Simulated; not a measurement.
Input and output of a relaxation of cell and atoms for Li₂S (P1, 3 atoms in the cell).

Method of the run: PBE (plane waves, PAW).

```xyz
3
Lattice="0.0000 2.8600 2.8600 2.8600 0.0000 2.8600 2.8600 2.8600 0.0000" Properties=species:S:1:pos:R:3 pbc="T T T"
Li     1.3577     1.4539     1.3321
Li     4.2561     4.1764     4.2643
S      0.1062     0.0897     0.1237
```

Reference input (self-consistent single point, DFT, PBE, plane waves, default PAW files): kpoints.mp_grid.grid = 5 5 5; hamiltonian.xc = pbe; hamiltonian.pseudopotentials = {kind: paw} (the program's default PAW files); scf.occupations.method = fermi_dirac; scf.occupations.width = 0.0015 Ry. This run's input differs from it in these lines:

```diff
@@ -17,2 +17,4 @@
   occupations: { method: fermi_dirac, width: 0.0015 Ry }
+relax:
+  cell: {}
 output:
```

Log, with long lists cut:

```
   [... SCF lines of the steps left out ...]
relax step   1: F+E_penalty+E_count = -1315.34370195 eV  Δ(F+E_penalty+E_count) = +0.000e0 eV  max|allowed force component| = 6.846e-1 eV/Å  Δτ_max = 0.0000 Å  P = +1.275 GPa  Ω = 46.787 Å³  (7 SCF iters, dr2 threshold 1.00e-7 eV, accepted)
relax step   2: F+E_penalty+E_count = -1315.45496504 eV  Δ(F+E_penalty+E_count) = -1.113e-1 eV  max|allowed force component| = 3.911e-1 eV/Å  Δτ_max = 0.0920 Å  P = +0.961 GPa  Ω = 45.937 Å³  energy of the carried Pulay correction = +1.129e-5 eV  (6 [...]
   [... lines left out ...]
relax step   4: F+E_penalty+E_count = -1315.50501273 eV  Δ(F+E_penalty+E_count) = -1.359e-4 eV  max|allowed force component| = 3.019e-4 eV/Å  Δτ_max = 0.0025 Å  P = +0.019 GPa  Ω = 46.425 Å³  energy of the carried Pulay correction = +4.781e-6 eV  (4 [...]
relax step   5: F+E_penalty+E_count = -1315.50500725 eV  Δ(F+E_penalty+E_count) = +5.473e-6 eV  max|allowed force component| = 3.082e-4 eV/Å  Δτ_max = 0.0000 Å  P = +0.020 GPa  Ω = 46.425 Å³  stress off target by 2.91e-2 GPa  SCF on the basis [...]
basis re-selected at this cell: Δ(F+E_penalty+E_count) = +5.473e-6 eV, ΔP = +0.000 GPa vs the last step
Stability not checked: this state was not tested for a lower state beside it, because too few of the mixer's solves of this state at the end of the SCF gave a …
Free energy (F): -1315.505007 eV
Internal energy: -1315.505007 eV  (E = F + TS)
E sigma→0 (E₀):  -1315.505007 eV
Fermi energy:    4.145281 eV
--- Forces (eV/Å), atoms counted from 1 ---
  atom   1  Li     0.00003741    -0.00002333    -0.00001491
  atom   2  Li     0.00007558     0.00030819     0.00006430
   [... lines left out ...]
  cell:  # Å, volume = 46.4254 Å³
   [... lines left out ...]
    - [2.852391619322004, -0.0003978476239608503, 2.8524049797553226]
    - [2.8524312374687777, 2.8524056169444014, -0.00043746577073502013]
  atoms:
    - { symbol: Li, position: [0.25001206057788966, 0.2500031667628434, 0.2500109065525177] }
    - { symbol: Li, position: [0.7499807900098279, 0.7500008003654607, 0.7499778283414551] }
    - { symbol: S, position: [7.149412282705474e-6, -3.967128304211983e-6, 1.1265106027251835e-5] }
```

The run converged. 

Summary of the result:
- Free energy E − TS (on the zero of these files) = -1315.5050 eV
- Top of the valence band (on the code's own zero) = 2.32 eV
- Gap on the k-point mesh = 3.68 eV
- Pressure = 0.02 GPa
- Final cell = a = 4.034 Å, b = 4.034 Å, c = 4.034 Å, α = 60.01°, β = 60.01°, γ = 60.01°
- Final volume per atom = 15.48 Å³
- Relaxation steps = 5

The starting cell has typed, rounded lattice constants, without a prior relaxation at this level. Its atoms were displaced at random from the sites of space group no. 225. The program's pressure includes its estimate of the finite-basis (Pulay) stress.

Keys are those of the program.
